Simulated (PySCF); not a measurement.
Gas-phase reaction: 4 GaOH → Ga₂O + GaH + Ga(OH)₃

Method: PySCF energies plus ideal-gas RRHO corrections (1 bar). † marks an energy on the PBE0/def2-TZVP geometry and frequencies; other levels use their own. MP2 freezes the core. 6-31G* has spherical d functions here. All species are closed-shell singlets. Ga: all electrons, no relativistic terms. GaOH, GaH, Ga(OH)₃: computed as isolated molecules; such fragments, hydroxides, amides, oligomers or adducts are transient or little studied in the gas. MP2 isn't extrapolated to the basis-set limit; its ΔH°(298 K) is -72.7 kJ in def2-SVP and -48.2 kJ in def2-TZVPP. The harmonic model lacks anharmonicity and excited electronic states, which grow with temperature; levels with a mode under 35 cm⁻¹ are left out. Soft modes under 120 cm⁻¹ make the harmonic entropy rough for Ga₂O.

| level | ΔE electronic, kJ | ΔH°(298 K), kJ | ΔS°(298 K), J/K | ΔG°(2500 K), kJ |
|---|---|---|---|---|
| BLYP/def2-TZVP† | 28 | 31 | -186 | 437 |
| HF/6-31G* | -41 | -40 | -182 | 354 |
| M06-2X/def2-TZVP† | -35 | -32 | -186 | 374 |
| MP2/def2-TZVPP† | -51 | -48 | -186 | 358 |
| PBE0/def2-QZVP† | -7 | -4 | -186 | 402 |
| PBE0/def2-SVP† | -32 | -29 | -186 | 377 |
| PBE0/def2-TZVP | -16 | -13 | -186 | 393 |
| r2SCAN/def2-TZVP† | -28 | -25 | -186 | 381 |
| LDA/def2-TZVP† | -24 | -21 | -186 | 385 |
| ωB97M-V/def2-TZVP† | -12 | -10 | -186 | 396 |
| ωB97X-V/def2-TZVP† | -32 | -29 | -186 | 377 |
ΔH° is lowest at MP2/def2-TZVPP† and highest at BLYP/def2-TZVP†. No reference value is set beside these.
